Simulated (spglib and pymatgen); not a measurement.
FeP₆(WO₈)₃: trigonal, a = 8.7721 Å, b = 8.7721 Å, c = 22.0010 Å, α = 90.00°, β = 90.00°, γ = 120.00°.

**Question.** Compute d for (-1 2 3) and (3 0 -2) and their interplanar angle.

**Answer.** d(-1 2 3) = 3.764 Å, d(3 0 -2) = 2.468 Å, angle between normals 96.6°; both lie in the zone [-4 7 -6].

**Question.** Give the spacings of the planes (100) and (3 -2 3) and the angle between them.

**Answer.** d(100) = 7.597 Å, d(3 -2 3) = 2.674 Å, angle between normals 45.3°; both lie in the zone [0 -3 -2].

**Question.** Compute d for (100) and (120) and their interplanar angle.

**Answer.** d(100) = 7.597 Å, d(120) = 2.871 Å, angle between normals 40.9°; both lie in the zone [001].

The structure is the DFT-relaxed one (GGA, GGA+U or r2SCAN) of Materials Project entry mp-850225. Analysis: spglib and pymatgen, 0.01 Å.
